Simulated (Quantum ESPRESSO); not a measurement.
Field gradients of KRb2AsF6 from the PAW reconstruction of the field gradient on a scalar-relativistic PBE ground state (a modified build of Quantum ESPRESSO, JTH datasets), 22.5 Ha, k-mesh 4×4×4 through Γ:

```yaml
crystal:
  lattice:
    - [0.00000, 4.62134, 4.62134]
    - [4.62134, 0.00000, 4.62134]
    - [4.62134, 4.62134, 0.00000]
  atoms:
    - { symbol: K, position: [0.50000, 0.50000, 0.50000] }
    - { symbol: Rb, position: [0.75000, 0.75000, 0.75000] }
    - { symbol: Rb, position: [0.25000, 0.25000, 0.25000] }
    - { symbol: As, position: [0.00000, 0.00000, 0.00000] }
    - { symbol: F, position: [0.77573, 0.22427, 0.22427] }
    - { symbol: F, position: [0.22427, 0.77573, 0.77573] }
    - { symbol: F, position: [0.22427, 0.77573, 0.22427] }
    - { symbol: F, position: [0.77573, 0.22427, 0.77573] }
    - { symbol: F, position: [0.22427, 0.22427, 0.77573] }
    - { symbol: F, position: [0.77573, 0.77573, 0.22427] }
```
Geometry: a computed entry of the Materials Project; it was not checked against measured cells. It is KRb2AsF6 in Fm-3m; whether this form has been observed was not checked. Stability against distortions was not tested.

Vzz is the sum of three terms, each taken along its main axis: the smooth valence density, the ions (nucleus and frozen core) with the augmentation charges of all other spheres, and the all-electron minus smooth density in the atom's own sphere. The split hangs on the datasets.  Cores are frozen. Against all-electron runs on small test molecules, this scheme's |Vzz| missed by −6 to +4 % (−29 % in KF) on F.

```
site                         smooth valence density  ions and other spheres  own sphere  Vzz (a.u.)
---------------------------  ----------------------  ----------------------  ----------  ----------
F (atoms 5, 6, 7, 8, 9, 10)                  -0.157                   0.290         ___         ___
```

Complete the blanks.


- F (atoms 5, 6, 7, 8, 9, 10), own sphere: 0.572
- F (atoms 5, 6, 7, 8, 9, 10), Vzz (a.u.): 0.705
